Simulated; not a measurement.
# Lattice dynamics of GeH2 (model cell, started as CdI2 type), part 3 of 3

How does GeH2 (model cell, started as CdI2 type) vibrate, and is this structure a minimum?

DFT PBEsol, scalar-relativistic, plane waves, PAW.

So far. Step 4 (Tight relaxation): The largest force component left is 0.0033 meV/Å and the pressure is 0.000 GPa, within the tolerances set. The cell now holds 8.88 Å³/atom. Step 5 (Modes at Γ): Before it was imposed, the acoustic sum rule was missed by 1.3e-5 eV/Å². Small misses are needed for a sound result but don't prove that mesh and cutoff are converged. The lowest optical mode is imaginary, 523.5i cm⁻¹, so the energy falls along it. The relaxed cell has a = 3.264, c = 2.887 Å (conventional setting).

The structure was built from a prototype and need not be the compound's stable phase.

### Step 6. The dispersion (continued)

The partial phonon density of states has structure finer than the step of the table below, so its rows give means over 50 cm⁻¹, whole bins alone (the curve runs from -733 to 976 cm⁻¹). Peaks (cm⁻¹: height): Ge -88.4: 0.00935, 62.1: 0.0106, 126.6: 0.0142; H -303.4: 0.00279, 373.9: 0.00733, 545.9: 0.0082, 814.6: 0.0188, 879.1: 0.0192.

Phonopy on the run's constants, 19x19x19 mesh, Gaussian sigma 12.2 cm-1. Interpolated from a 3×3×4 q mesh. Partial phonon density of states against wavenumber; means over each step; values in 1/cm⁻¹/cell:

| wavenumber (cm⁻¹) | Ge | H |
| --- | --- | --- |
| -700 | 0 | 1.1e-4 |
| -650 | 0 | 2.0e-4 |
| -600 | 0 | 2.8e-4 |
| -550 | 4.1e-7 | 3.3e-4 |
| -500 | 9.3e-6 | 5.1e-4 |
| -450 | 1.8e-5 | 7.2e-4 |
| -400 | 4.9e-5 | 0.00102 |
| -350 | 1.5e-4 | 0.00135 |
| -300 | 6.4e-4 | 0.00264 |
| -250 | 9.7e-4 | 0.00229 |
| -200 | 0.00183 | 0.00180 |
| -150 | 0.00441 | 0.00161 |
| -100 | 0.00770 | 9.4e-4 |
| -50 | 0.00470 | 4.4e-4 |
| 0 | 0.00192 | 1.3e-4 |
| 50 | 0.00866 | 3.1e-4 |
| 100 | 0.0103 | 5.1e-4 |
| 150 | 0.00904 | 7.6e-4 |
| 200 | 0.00304 | 0.00165 |
| 250 | 0.00306 | 0.00318 |
| 300 | 0.00195 | 0.00481 |
| 350 | 7.3e-4 | 0.00653 |
| 400 | 3.6e-4 | 0.00629 |
| 450 | 1.5e-4 | 0.00430 |
| 500 | 9.9e-5 | 0.00507 |
| 550 | 9.9e-5 | 0.00721 |
| 600 | 4.2e-5 | 0.00375 |
| 650 | 2.1e-5 | 0.00349 |
| 700 | 1.8e-5 | 0.00566 |
| 750 | 1.0e-5 | 0.00703 |
| 800 | 1.0e-5 | 0.0144 |
| 850 | 1.0e-5 | 0.0160 |
| 900 | 1.9e-6 | 0.0131 |
| 950 | 0 | 0.00151 |

Symmetry leaves 10 wavevectors to solve. The lowest mode among them, the acoustic zeros apart, lies at q = (0.333, 0.333, 0) and is imaginary, 731.2i cm⁻¹, so the energy falls along it.

### Step 7. Another isotope, element Ge, natural mass 72.63 amu

An isotope changes the mass and not the force constants, so no new electronic calculation is needed; the shifts show which modes move this element.

The same force constants with the mass of Ge changed from 72.630 to 75.921 u (phonopy, no LO-TO term). Both lists are sorted by frequency; levels can cross, so a row need not hold one and the same mode. Modes under 3 cm⁻¹ are left out. Isotope shifts, by row:

| q | rank | natural mass (cm⁻¹) | changed mass (cm⁻¹) |
| --- | --- | --- | --- |
| 0 0 0 | 1 | -523.5 | -523.1 |
| 0 0 0 | 2 | -523.5 | -523.1 |
| 0 0 0 | 6 | 531.8 | 531.5 |
| 0 0 0 | 7 | 929.7 | 929.7 |
| 0 0 0 | 8 | 929.7 | 929.7 |
| 0 0 0 | 9 | 931.2 | 931.2 |
| 0 0 0.25 | 1 | -356.2 | -355.4 |
| 0 0 0.25 | 2 | -356.2 | -355.4 |
| 0 0 0.25 | 3 | 83.13 | 81.5 |
| 0 0 0.25 | 4 | 83.13 | 81.5 |
| 0 0 0.25 | 5 | 88.45 | 86.56 |
| 0 0 0.25 | 6 | 644.5 | 644.1 |
| 0 0 0.25 | 7 | 890.2 | 890.2 |
| 0 0 0.25 | 8 | 899.9 | 899.9 |
| 0 0 0.25 | 9 | 899.9 | 899.9 |
| 0 0 -0.5 | 1 | -256.2 | -254.2 |
| 0 0 -0.5 | 2 | -256.2 | -254.2 |
| 0 0 -0.5 | 3 | 135.3 | 132.4 |
| 0 0 -0.5 | 4 | 163.1 | 160.8 |
| 0 0 -0.5 | 5 | 163.1 | 160.8 |
| 0 0 -0.5 | 6 | 752.4 | 752.3 |
| 0 0 -0.5 | 7 | 802.2 | 802.2 |
| 0 0 -0.5 | 8 | 802.2 | 802.2 |
| 0 0 -0.5 | 9 | 843.6 | 843.6 |
| 0 0.3333 0 | 1 | -90.74 | -88.8 |
| 0 0.3333 0 | 2 | 25.17 | 24.62 |
| 0 0.3333 0 | 3 | 124.2 | 121.7 |
| 0 0.3333 0 | 4 | 381.4 | 381.1 |
| 0 0.3333 0 | 5 | 424.2 | 423.6 |
| 0 0.3333 0 | 6 | 516.3 | 516 |
| 0 0.3333 0 | 7 | 719.4 | 719.4 |
| 0 0.3333 0 | 8 | 839.5 | 839.5 |
| 0 0.3333 0 | 9 | 895.6 | 895.6 |

A mode of this element alone would shift by -2.19 %. The highest zone-centre frequency without the field goes from 931.2 to 931.2 cm⁻¹ (+0.0 %).

### Step 8. Isotope substitution, element H, natural mass 1.008 amu

The same for H, from 1.01 to 2.01 u.

The same force constants with the mass of H changed from 1.008 to 2.014 u (phonopy, no LO-TO term). Both lists are sorted by frequency; levels can cross, so a row need not hold one and the same mode. Modes under 3 cm⁻¹ are left out. Isotope shifts, by row:

| q | rank | natural mass (cm⁻¹) | changed mass (cm⁻¹) |
| --- | --- | --- | --- |
| 0 0 0 | 1 | -523.5 | -375.3 |
| 0 0 0 | 2 | -523.5 | -375.3 |
| 0 0 0 | 6 | 531.8 | 381.2 |
| 0 0 0 | 7 | 929.7 | 657.7 |
| 0 0 0 | 8 | 929.7 | 657.7 |
| 0 0 0 | 9 | 931.2 | 658.8 |
| 0 0 0.25 | 1 | -356.2 | -264.7 |
| 0 0 0.25 | 2 | -356.2 | -264.7 |
| 0 0 0.25 | 3 | 83.13 | 79.12 |
| 0 0 0.25 | 4 | 83.13 | 79.12 |
| 0 0 0.25 | 5 | 88.45 | 87.35 |
| 0 0 0.25 | 6 | 644.5 | 461.7 |
| 0 0 0.25 | 7 | 890.2 | 629.8 |
| 0 0 0.25 | 8 | 899.9 | 636.6 |
| 0 0 0.25 | 9 | 899.9 | 636.6 |
| 0 0 -0.5 | 1 | -256.2 | -208.5 |
| 0 0 -0.5 | 2 | -256.2 | -208.5 |
| 0 0 -0.5 | 3 | 135.3 | 134.7 |
| 0 0 -0.5 | 4 | 163.1 | 141.8 |
| 0 0 -0.5 | 5 | 163.1 | 141.8 |
| 0 0 -0.5 | 6 | 752.4 | 534.6 |
| 0 0 -0.5 | 7 | 802.2 | 567.5 |
| 0 0 -0.5 | 8 | 802.2 | 567.5 |
| 0 0 -0.5 | 9 | 843.6 | 596.8 |
| 0 0.3333 0 | 1 | -90.74 | -89.5 |
| 0 0.3333 0 | 2 | 25.17 | 25.05 |
| 0 0.3333 0 | 3 | 124.2 | 119.5 |
| 0 0.3333 0 | 4 | 381.4 | 273.5 |
| 0 0.3333 0 | 5 | 424.2 | 309.2 |
| 0 0.3333 0 | 6 | 516.3 | 369.6 |
| 0 0.3333 0 | 7 | 719.4 | 509.5 |
| 0 0.3333 0 | 8 | 839.5 | 593.9 |
| 0 0.3333 0 | 9 | 895.6 | 633.8 |

A mode of this element alone would shift by -29.26 %. The highest zone-centre frequency without the field goes from 931.2 to 658.8 cm⁻¹ (-29.3 %).

### Step 9. Results

* space group after relaxation (within 0.01 Å): P-3m1
* volume per atom: 8.88 Å³
* electronic character: no gap on this mesh
* highest optical mode at the zone centre (no LO-TO term): 931 cm⁻¹
* lowest optical zone-centre mode: -523 cm⁻¹
* lowest mode on the q mesh (acoustic modes at Γ apart): -731 cm⁻¹
* highest frequency on the path or at a solved wavevector: 937 cm⁻¹
* imaginary modes on the 3×3×4 q mesh: yes

What this shows: Modes are clearly imaginary (beyond 10i cm⁻¹) at 10 of the 10 irreducible wavevectors, most at q = (0.333, 0.333, 0) (731.2i cm⁻¹), so this structure is not a minimum of the energy. The optical modes at Γ span -523 to 931 cm⁻¹ (negative means imaginary). The highest mode in this list at Γ, 931.2 cm⁻¹, is mostly motion of H (100 % of the kinetic energy). With no gap, or one that is small against the smearing, the frequencies hang on the k mesh and the smearing, most of all near Kohn anomalies. The starting cell was built on a prototype and not taken from a measurement, so the phase need not exist. These are harmonic frequencies at zero temperature: anharmonic shifts, linewidths and thermal expansion are left out.

Measured cost of this study's runs, whether or not they are used above (PBEsol, GeH2, cutoff 420 eV), all on 4 threads of Arm Neoverse V2, shared host:

| run | atoms | k-mesh | q-mesh | runs | wall time |
| --- | --- | --- | --- | --- | --- |
| SCF | 3 | 6×6×4 | – | 1 | 0.38 s |
| cell relaxation | 3 | 9×9×4 | – | 1 | 7.3 s |
| cell relaxation | 3 | 12×12×14 | – | 2 | 8.2 to 38 s each |
| cell relaxation | 3 | 12×12×16 | – | 4 | 8.4 s to 4.5 min each |
| DFPT phonons | 3 | 12×12×16 | – | 1 | 16 s |
| DFPT phonons | 3 | 12×12×16 | 3×3×4 | 1 | 4.2 min |
| SCF | 9 | 10×6×6 | – | 8 | 1.3 to 2.4 s each |
| cell relaxation | 9 | 10×6×6 | – | 1 | 47 s |
| SCF | 3 | 12×12×16 | – | 22 | 0.89 to 6 s each |
| DFPT phonons | 3 | 12×12×14 | – | 1 | 40 s |
| cell relaxation | 3 | 10×10×14 | – | 2 | 3.5 to 3.6 s each |
| DFPT phonons | 3 | 10×10×14 | – | 2 | 10 s each |

[Hosts, paths, dates, database ids (printed as entryN), source tags and the programs' standing remarks are cut or masked in the printed files.]
